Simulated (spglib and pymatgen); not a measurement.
Space group P-62m (No. 189); a = 7.653 Å, b = 7.653 Å, c = 4.168 Å, α = 90.00°, β = 90.00°, γ = 120.00°

```tsv
atom	site	symmetry	x	y	z
Pr	3f	m2m	0.0000	0.5870	0.0000
Sn	3g	m2m	0.7504	0.7504	0.5000
Pd	2d	-6..	0.3333	0.6667	0.5000
Pd	1a	-62m	0.0000	0.0000	0.0000
```

In a 2×2×2 supercell of the conventional cell, repeated periodically, the Pd atom at (0.0000, 0.0000, 0.0000) of the first cell is removed; no atom relaxes.

Question: What space group results, and how do the sites split?

Answer: Hexagonal, point group -6m2 (order 12, from 12), Pearson symbol hP71. Sites in one of the equivalent settings:

Space group P-62m (No. 189); a = 15.306 Å, b = 15.306 Å, c = 8.336 Å, α = 90.00°, β = 90.00°, γ = 120.00°

```tsv
atom	site	symmetry	x	y	z
Pr	3f	m2m	0.0000	0.2935	0.0000
Pr	3g	m2m	0.7065	0.7065	0.5000
Pr	3f	m2m	0.2065	0.2065	0.0000
Pr	3g	m2m	0.2065	0.2065	0.5000
Pr	6j	m..	0.2935	0.5000	0.0000
Pr	6k	m..	0.2935	0.5000	0.5000
Sn	6i	..m	0.3752	0.3752	0.2500
Sn	12l	1	0.1248	0.5000	0.2500
Sn	6i	..m	0.8752	0.8752	0.2500
Pd	12l	1	0.1667	0.3333	0.2500
Pd	4h	3..	0.3333	0.6667	0.2500
Pd	1b	-62m	0.0000	0.0000	0.5000
Pd	3f	m2m	0.0000	0.5000	0.0000
Pd	3g	m2m	0.5000	0.5000	0.5000
```

The structure is the DFT-relaxed one (GGA, GGA+U or r2SCAN) of Materials Project entry mp-21054. Worked out with spglib and pymatgen to 0.01 Å.
